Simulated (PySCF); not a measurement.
Gas-phase reaction: SiO(OH)₂ ⇌ H₂SiO + O₂

Computed with PySCF and rigid-rotor harmonic-oscillator thermochemistry at 1 bar. † marks an energy on the PBE0/def2-TZVP geometry and frequencies. MP2 freezes the core. Open shells (unrestricted): O₂ (multiplicity 3); the rest are closed-shell singlets. SiO(OH)₂, H₂SiO: computed as isolated molecules; such fragments, hydroxides, amides, oligomers or adducts are transient or little studied in the gas. MP2 isn't extrapolated to the basis-set limit; its ΔH°(298 K) is 636.3 kJ in def2-SVP and 723.9 kJ in def2-TZVPP. The harmonic model lacks anharmonicity and excited electronic states, which grow with temperature; levels with a mode under 35 cm⁻¹ are left out. Internal rotation in SiO(OH)₂ is treated as a harmonic vibration of one conformer, which makes the entropy rough.

ΔH° and ΔS° at 298 K: HF/def2-TZVP† 623 kJ, 148 J/K; MP2/def2-SVP† 636 kJ, 148 J/K; MP2/def2-TZVPP† 724 kJ, 148 J/K; PBE/def2-TZVP† 632 kJ, 148 J/K; r2SCAN/def2-TZVP† 661 kJ, 148 J/K.

Problem. With the heat capacities included, give log10 K (1 bar) at 500, 600, 1000, 1400, 1800 K from HF/def2-TZVP†, MP2/def2-SVP†, MP2/def2-TZVPP†, PBE/def2-TZVP†, r2SCAN/def2-TZVP†.

Solution. 
| T (K) | HF/def2-TZVP† | MP2/def2-SVP† | MP2/def2-TZVPP† | PBE/def2-TZVP† | r2SCAN/def2-TZVP† |
|---|---|---|---|---|---|
| 500 | -57.4 | -58.8 | -67.9 | -58.3 | -61.3 |
| 600 | -46.6 | -47.7 | -55.3 | -47.3 | -49.8 |
| 1000 | -25.0 | -25.7 | -30.3 | -25.5 | -26.9 |
| 1400 | -15.8 | -16.3 | -19.6 | -16.1 | -17.2 |
| 1800 | -10.7 | -11.1 | -13.6 | -11.0 | -11.8 |
